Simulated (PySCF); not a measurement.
Gas-phase reaction: SiH2F + SiHF2 + 3 SiCl4 = 3 SiCl3F + H3SiSiCl3

Computed with PySCF and rigid-rotor harmonic-oscillator thermochemistry at 1 bar. † marks an energy on the PBE0/def2-TZVP geometry and frequencies; other levels use their own. MP2 freezes the core. 6-31G* has spherical d functions here. Open shells (unrestricted): SiH2F (multiplicity 2), SiHF2 (multiplicity 2); the rest are closed-shell singlets. B3LYP is the form with VWN-RPA correlation. SiH2F, SiHF2, H3SiSiCl3: computed as isolated molecules; such fragments, hydroxides, amides, oligomers or adducts are transient or little studied in the gas. MP2 isn't extrapolated to the basis-set limit.

r2SCAN/def2-TZVP† gives ΔH°(298 K) = -365 kJ.

Q: What do PBE0/def2-SVP†, MP2/def2-TZVPP†, B3LYP/6-31G* give?

A: PBE0/def2-SVP†: -374 kJ; MP2/def2-TZVPP†: -372 kJ; B3LYP/6-31G*: -393 kJ. For scale, ΔH°(298 K) is -365 kJ at this level, -390 kJ at ωB97M-V/def2-TZVP†, and runs from -409 to -299 kJ over the 19 levels computed.
